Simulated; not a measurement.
Planning a run of the program on Selenium (P3_121, 3 atoms a cell). The input:

```yaml
crystal:
  lattice:
    - [4.3662, 0.0, 0.0]
    - [-2.1831, 3.781240118, 0.0]
    - [0.0, 0.0, 4.9536]
  atoms:
    - { symbol: Se, position: [0.2254, 0.0, 0.3333333333] }
    - { symbol: Se, position: [0.0, 0.2254, 0.6666666667] }
    - { symbol: Se, position: [0.7746, 0.7746, 0.0] }
kpoints:
  mp_grid: { grid: [6, 6, 4] }
hamiltonian:
  xc: pbe
  pseudopotentials: { kind: all_electron }
scf:
  occupations: { method: fixed }
gw:
  n_empty_bands: 341
  ecut_chi: 150.0
  qp_bands: [v6, c3]
  qp_kpoints: [[0, 0, 0]]
  screening: { model: contour_deformation }
```

```sh
dft run input.yaml --threads 3 --pin off --max-ram 92160MiB --backend cuda --events-out ev --progress --plain --runs-dir out --devices 1 --max-vram 13GiB
```

Question: Estimate wall time and host memory on 1 × NVIDIA H100 80GB HBM3 (shared by 6 runs) with 3 threads of AMD EPYC 7R13 (Zen 3), shared host.

It took 5.8 min; on shared hardware allow 2.9 min to 12 min. Peak host memory was 6.4 GiB. The sizes that set the cost: 27649 plane waves a state, 24 irreducible k points, 392 bands summed, 351 plane waves in the screening and 7 SCF cycles.

The screening grows as filled bands × empty bands × pairs of k points, times the square of the screening basis for the matrix.

[Paths, hosts, dates, memory and timing lines, banners, echoed tables and standing remarks are left out of the program output.]

[Logs are printed without paths, hosts, clocks, repeated set-up lines and the standing remarks that a program may print on its own settings, such as how far it seeks lower states.]

[Runs of the session that timed out or met a known fault of the program may be left out.]

[Cells called generated may have been cut or substituted from an entry of the Crystallography Open Database or the Materials Project.]

[Hosts, paths, dates, database ids (printed as entryN), source tags and the programs' standing remarks are cut or masked in the printed files.]
